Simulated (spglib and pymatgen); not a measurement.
Here is the system:

```yaml
crystal:
  lattice:
    - [7.58093, 0.00000, 0.00000]
    - [-3.79047, 6.56528, 0.00000]
    - [0.00000, 0.00000, 4.05515]
  atoms:
    - { symbol: Nd, position: [0.58966, 0.00000, 0.50000] }
    - { symbol: Nd, position: [0.41034, 0.41034, 0.50000] }
    - { symbol: Nd, position: [0.00000, 0.58966, 0.50000] }
    - { symbol: In, position: [0.24989, 0.00000, 0.00000] }
    - { symbol: In, position: [0.75011, 0.75011, 0.00000] }
    - { symbol: In, position: [0.00000, 0.24989, 0.00000] }
    - { symbol: Rh, position: [0.00000, 0.00000, 0.50000] }
    - { symbol: Rh, position: [0.33333, 0.66667, 0.00000] }
    - { symbol: Rh, position: [0.66667, 0.33333, 0.00000] }
```

### Question
Reduce this cell to its standard setting and name the space group.

### Answer
Hexagonal, point group -6m2, Pearson symbol hP9; the primitive cell holds 9 atoms. Sites, in one of the equivalent choices of origin:

Space group P-62m (No. 189); a = b = 7.581 Å, c = 4.055 Å, α = β = 90.00°, γ = 120.00°

| atom | site | symmetry | x | y | z |
|---|---|---|---|---|---|
| Nd | 3g | m2m | 0.4103 | 0.4103 | 0.5000 |
| In | 3f | m2m | 0.0000 | 0.2499 | 0.0000 |
| Rh | 1b | -62m | 0.0000 | 0.0000 | 0.5000 |
| Rh | 2c | -6.. | 0.3333 | 0.6667 | 0.0000 |

Coordinates from mp-31330 of the Materials Project (computed, not measured). Analysis: spglib and pymatgen, 0.01 Å.
